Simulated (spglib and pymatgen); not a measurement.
```cif
data_Bi2Er2O12Sr4
_chemical_formula_sum 'Sr4 Er2 Bi2 O12'
_space_group_name_H-M_alt 'P21/c'
_space_group_IT_number 14
_space_group_name_Hall '-P 2ybc'
_cell_length_a 5.92616
_cell_length_b 6.04942
_cell_length_c 10.31518
_cell_angle_alpha 90.000
_cell_angle_beta 124.994
_cell_angle_gamma 90.000
loop_
_atom_site_label
_atom_site_type_symbol
_atom_site_symmetry_multiplicity
_atom_site_Wyckoff_symbol
_atom_site_fract_x
_atom_site_fract_y
_atom_site_fract_z
_atom_site_occupancy
Sr1 Sr 4 e 0.23947 0.45637 0.25065 1
Er1 Er 2 d 0.50000 0.00000 0.50000 1
Bi1 Bi 2 a 0.00000 0.00000 0.00000 1
O1 O 4 e 0.33434 0.03075 0.24465 1
O2 O 4 e 0.15156 0.21284 0.45076 1
O3 O 4 e 0.75787 0.20289 0.04641 1
```

Question: Decompose the zone-centre vibrations into irreducible representations and say which are IR or Raman active.

Answer: Point group 2/m, 20 atoms in the primitive cell, 60 modes. Γ = 12Ag + 12Bg + 18Au + 18Bu. Acoustic: Au + 2Bu. IR active: 17Au + 16Bu. Raman active: 12Ag + 12Bg. Silent: none. (Labels as in phonopy's character tables, standard setting.)

The structure is the DFT-relaxed one (GGA, GGA+U or r2SCAN) of Materials Project entry mp-1208875. By spglib and pymatgen, symprec 0.01 Å.
